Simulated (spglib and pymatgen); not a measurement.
Space group Pmc2₁ (No. 26); a = 4.438 Å, b = 5.510 Å, c = 7.142 Å, α = 90.00°, β = 90.00°, γ = 90.00°

```csv
atom,site,symmetry,x,y,z
Tb,2a,m..,0.0000,0.1169,0.6840
Tb,2b,m..,0.5000,0.3928,0.3160
Cu,2b,m..,0.5000,0.1099,0.9632
Pt,2a,m..,0.0000,0.3828,0.0367
```

Problem. Compute the powder pattern for Cu Kα radiation (λ = 1.54184 Å).

Solution. Simulated powder pattern, Cu Kα, λ = 1.54184 Å (kinematic, ideal powder, no thermal factors, no anomalous dispersion; the 30 strongest lines at most, above 1 %, up to 2θ = 90°):

```tsv
2θ (°)	I/Imax (%)	hkl
16.09	14	(010)
20.01	14	(100)
20.36	14	(011)
28.69	44	(111)
29.82	9.8	(012)
32.17	79	(102)
34.91	63	(021)
36.17	100	(112)
40.56	90	(121)
40.66	52	(200)
41.31	33	(013)
46.31	16	(113)
53.98	22	(014)
54.64	35	(221)
55.67	12	(131)
59.35	23	(213)
60.39	11	(132)
64.03	15	(033)
68.07	10	(040)
68.68	9.0	(302)
69.72	20	(214)
71.07	14	(312)
71.46	7.9	(115)
73.92	15	(321)
77.30	12	(142)
78.44	14	(125)
78.67	16	(233)
82.41	12	(240)
84.22	7.8	(106)
89.73	7.4	(135)
```

The structure is the DFT-relaxed one (GGA, GGA+U or r2SCAN) of Materials Project entry mp-1217701. (spglib and pymatgen; tolerance 0.01 Å.)
